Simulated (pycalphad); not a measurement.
All values are pycalphad results on the COST 507 light-alloy database (1999) (1 atm), not direct measurements. No gas phase is included, though pure Al would boil below 3050 K. The data set is of 1999 and partly superseded. Kinetics are ignored, which matters at the lower temperatures.

Task: How does the equilibrium phase assembly of Ta-3.21Al (at.%) change on cooling from 3050 K to 500 K?

Result: 
```
T (K)   phases above  phases below
------  ------------  ------------
2829.3  bcc + liquid           bcc
1369.8           bcc   bcc + SIGMA
```
Changes were sought between steps of 50 K, so a narrower field can be missed. At the top of the range, 3050 K, the alloy is not yet fully liquid: it holds bcc + liquid.

Database names, with the compositions (at.%) that they take in these runs: SIGMA: Ta 73 Al 27.
